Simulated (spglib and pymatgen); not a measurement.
**CeBrO in P4/nmm**

Space group P4/nmm, origin choice 1 (No. 129); a = 4.0453 Å, b = 4.0453 Å, c = 8.0009 Å, α = 90.00°, β = 90.00°, γ = 90.00°

```tsv
atom	site	symmetry	x	y	z
Ce	2c	4mm	0.0000	0.5000	0.1521
Br	2c	4mm	0.5000	0.0000	0.3467
O	2a	-4m2	0.0000	0.0000	0.0000
```

The cell is strained by -2 % along [001]; perpendicular directions and fractional coordinates are kept.

Problem. Give the symmetry of the changed crystal and its independent sites.

Solution. Tetragonal, point group 4/mmm (order 16, from 16), Pearson symbol tP6. (No energy is implied.) Sites in one of the equivalent settings:

Space group P4/nmm, origin choice 1 (No. 129); a = b = 4.0453 Å, c = 7.8409 Å, α = β = γ = 90.00°

```json
[
 {"atom": "Ce", "site": "2c", "symmetry": "4mm", "x": "0.0000", "y": "0.5000", "z": "0.1521"},
 {"atom": "Br", "site": "2c", "symmetry": "4mm", "x": "0.5000", "y": "0.0000", "z": "0.3467"},
 {"atom": "O", "site": "2a", "symmetry": "-4m2", "x": "0.0000", "y": "0.0000", "z": "0.0000"}
]
```

The structure is the DFT-relaxed one (GGA, GGA+U or r2SCAN) of Materials Project entry mp-754112. (spglib and pymatgen; tolerance 0.01 Å.)
